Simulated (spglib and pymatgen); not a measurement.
## Dy₂MgNi₂: a form to analyse

This cell was written in a non-standard basis with a shifted origin.

```yaml
crystal:
  lattice:
    - [-8.27471, 5.97559, 4.10535]
    - [6.68659, 1.16153, -4.61053]
    - [1.97690, 7.47777, -6.89975]
  atoms:
    - { symbol: Dy, position: [0.06347, 0.10729, 0.28373] }
    - { symbol: Dy, position: [0.71749, 0.76131, 0.78373] }
    - { symbol: Dy, position: [0.06347, 0.10729, 0.93775] }
    - { symbol: Dy, position: [0.40945, 0.45327, 0.43775] }
    - { symbol: Mg, position: [0.06347, 0.60729, 0.61074] }
    - { symbol: Mg, position: [0.06347, 0.60729, 0.11074] }
    - { symbol: Ni, position: [0.56347, 0.10729, 0.22891] }
    - { symbol: Ni, position: [0.32713, 0.87095, 0.72891] }
    - { symbol: Ni, position: [0.79981, 0.34363, 0.49257] }
    - { symbol: Ni, position: [0.56347, 0.10729, 0.99257] }
```

Find the space group, the conventional cell and the occupied Wyckoff positions.

Tetragonal, point group 4/mmm, Pearson symbol tP10; the primitive cell holds 10 atoms. Sites, in one of the equivalent choices of origin:

Space group P4/mbm (No. 127); a = b = 7.3291 Å, c = 3.6879 Å, α = β = γ = 90.00°

```
atom  site  symmetry       x       y       z
----  ----  --------  ------  ------  ------
Dy      4h      m.2m  0.1730  0.3270  0.5000
Mg      2a     4/m..  0.0000  0.0000  0.0000
Ni      4g      m.2m  0.3818  0.1182  0.0000
```

Structure: Materials Project mp-1206447, relaxed with DFT. Worked out with spglib and pymatgen to 0.01 Å.
